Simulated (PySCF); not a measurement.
Gas-phase reaction: SiHBr3 + 6 SiH2 ⇌ 3 SiH3Br + 4 SiH

Energies from PySCF, thermal terms from the rigid-rotor harmonic-oscillator model, ideal gas at 1 bar. 'Table' is the NASA 1993 thermochemical table (part measured, part estimated). † marks an energy on the PBE0/def2-TZVP geometry and frequencies; other levels use their own. MP2 and CCSD(T) freeze the core. 6-31G* has spherical d functions here. Open shells (unrestricted): SiH (multiplicity 2, electronic degeneracy 4); the rest are closed-shell singlets. Spin-orbit splitting is ignored; it lowers the true energy and changes the entropy of SiH. B3LYP is the form with VWN-RPA correlation. Br: all electrons, no relativistic terms. For this reaction the table lies outside the span of B3LYP, CCSD(T), M06-2X, MP2, PBE0, r2SCAN, ωB97M-V, ωB97X-V in their largest bases here; which side is off was not settled. MP2 isn't extrapolated to the basis-set limit; its ΔH°(298 K) is -116.0 kJ in def2-SVP and -87.2 kJ in def2-TZVPP. CCSD(T) isn't extrapolated to the basis-set limit; its ΔH°(298 K) is -81.0 kJ in def2-SVP and -68.2 kJ in def2-TZVPP. The harmonic model lacks anharmonicity and excited electronic states, which grow with temperature; levels with a mode under 35 cm⁻¹ are left out. Soft modes under 120 cm⁻¹ make the harmonic entropy rough for SiHBr3. The table's entry may be an old estimate for SiHBr3, SiH2, SiH3Br, SiH (not checked at source). Warning, large T1 diagnostic: SiH (CCSD(T)/def2-TZVPP†).

```
level                ΔH°(298 K), kJ  minus table  ΔG°(1000 K), kJ
-------------------  --------------  -----------  ---------------
table                         102.8            -            129.1
B3LYP/6-31G*                  -89.3       -192.1            -74.4
BLYP/def2-TZVP†               -61.2       -164.0            -46.3
CCSD(T)/def2-TZVPP†           -68.2       -171.0            -53.2
HF/def2-TZVP†                -244.6       -347.4           -229.7
MP2/def2-TZVPP†               -87.2       -190.0            -72.2
PBE/def2-SVP                  -77.6       -180.4            -62.0
```
